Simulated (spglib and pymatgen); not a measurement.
Simulated powder pattern, Fe Kα, λ = 1.93735 Å (kinematic, ideal powder, no thermal factors, no anomalous dispersion; the 14 strongest lines at most, above 1 %, up to 2θ = 90°):

```tsv
2θ (°)	I/Imax (%)
26.04	36
28.38	67
33.08	46
33.28	36
35.00	45
35.04	43
35.66	82
36.83	100
38.18	44
38.59	68
38.63	46
38.76	36
39.90	40
62.83	37
```

Which structure gives this pattern?
(A) CsSrBr3, Pnma (No. 62), a = 8.5067 Å, b = 11.7924 Å, c = 8.2123 Å, α = β = γ = 90.00°
(B) CsAlTe3, P2₁/c (No. 14), a = 8.2966 Å, b = 14.1270 Å, c = 7.2821 Å, α = γ = 90.00°, β = 103.92°
(C) Cs3AlTe3, P2₁/c (No. 14), a = 9.2103 Å, b = 14.6156 Å, c = 12.0518 Å, α = γ = 90.00°, β = 126.49°
(D) CsAlBr4, Pnma (No. 62), a = 12.2504 Å, b = 7.5738 Å, c = 10.0045 Å, α = β = γ = 90.00°

D, CsAlBr4, Pnma (No. 62), a = 12.2504 Å, b = 7.5738 Å, c = 10.0045 Å, α = β = γ = 90.00°

Other candidates: CsAlTe3, DFT-relaxed, Materials Project mp-1189272; Cs3AlTe3, DFT-relaxed, Materials Project mp-1193748; CsSrBr3, DFT-relaxed, Materials Project mp-1213104.

Coordinates from mp-29103 of the Materials Project (computed, not measured). Analysis: spglib and pymatgen, 0.01 Å.
